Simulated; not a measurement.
holmium atom (Ho), quartet (typed; the unrestricted solution is spin-contaminated) (core potentials on Ho); HF/def2-SVP run with an electronic-structure code.

Input for the program:
Input for the program:
```yaml
crystal:
  periodic: [false, false, false]
  atoms:
    - {symbol: Ho, position_ang: [0.00000000, 0.00000000, 0.00000000]}
basis:
  gaussian:
    orbitals: def2-SVP
hamiltonian:
  xc: hf
magnetization: {spin_polarized: true, initial_magnetization: 3}
```

It wrote (shortened):

```
Functional definition: HF
basis functions trapped inside cores are left out: 1
569 factors; integrals over basis functions are off by at most 1.9e-4 eV
mean field evaluation 1: about -25725.6626 eV, gradient 1.2e1 eV
mean field evaluation 2: about -25725.6742 eV, gradient 1.2e1 eV
mean field evaluation 4: about -25726.0846 eV, gradient 2.8e0 eV
mean field evaluation 8: about -25726.1038 eV, gradient 2.4e-4 eV
mean field evaluation 16: about -25726.1788 eV, gradient 5.2e-1 eV
mean field evaluation 32: about -25726.5409 eV, gradient 1.1e0 eV
mean field evaluation 64: about -25728.6000 eV, gradient 1.8e-2 eV
mean field evaluation 96: about -25720.2082 eV, gradient 5.0e0 eV
mean field evaluation 128: about -25728.0469 eV, gradient 2.8e-4 eV
mean field evaluation 160: about -25728.5963 eV, gradient 6.7e-2 eV
mean field evaluation 192: about -25728.5948 eV, gradient 4.2e-2 eV
mean field evaluation 224: about -25728.5964 eV, gradient 6.4e-2 eV
mean field evaluation 256: about -25728.5948 eV, gradient 4.1e-2 eV
mean field evaluation 288: about -25728.5945 eV, gradient 5.8e-2 eV
mean field evaluation 320: about -25728.5979 eV, gradient 9.4e-2 eV
mean field evaluation 352: about -25728.5948 eV, gradient 2.7e-2 eV
mean field evaluation 384: about -25728.5999 eV, gradient 3.2e-2 eV
mean field evaluation 416: about -25728.5949 eV, gradient 1.1e-2 eV
mean field evaluation 448: about -25728.6001 eV, gradient 1.7e-2 eV
mean field evaluation 480: about -25728.5949 eV, gradient 8.3e-3 eV
mean field evaluation 512: about -25728.6001 eV, gradient 1.1e-2 eV
mean field evaluation 544: about -25728.6008 eV, gradient 1.2e-3 eV
mean field evaluation 576: about -25728.5717 eV, gradient 2.5e-2 eV
mean field evaluation 608: about -25728.5933 eV, gradient 1.3e0 eV
mean field evaluation 640: about -25725.1381 eV, gradient 1.4e1 eV
mean field evaluation 672: about -25726.5132 eV, gradient 1.2e1 eV
mean field evaluation 704: about -25726.1850 eV, gradient 3.3e0 eV
mean field evaluation 736: about -25726.0953 eV, gradient 1.6e0 eV
mean field evaluation 768: about -25726.7699 eV, gradient 3.0e0 eV
mean field evaluation 800: about -25725.3537 eV, gradient 1.5e0 eV
mean field evaluation 832: about -25727.2201 eV, gradient 5.1e-2 eV
mean field evaluation 864: about -25727.2207 eV, gradient 3.6e-5 eV
mean field evaluation 896: about -25713.5149 eV, gradient 7.5e1 eV
mean field -25728.60084123 eV, -945.5086414432 hartree, gradient 4.6e-6 eV, S^2 4.819904; 8 other end points of the search recorded, 0 dependent functions left out
reference -25728.60084123 eV, -945.5086414432 hartree; 21, 18 occupied and 56, 59 virtual orbitals, 569 factors
Total energy: -25728.60084123 eV, -945.5086414432 hartree
```
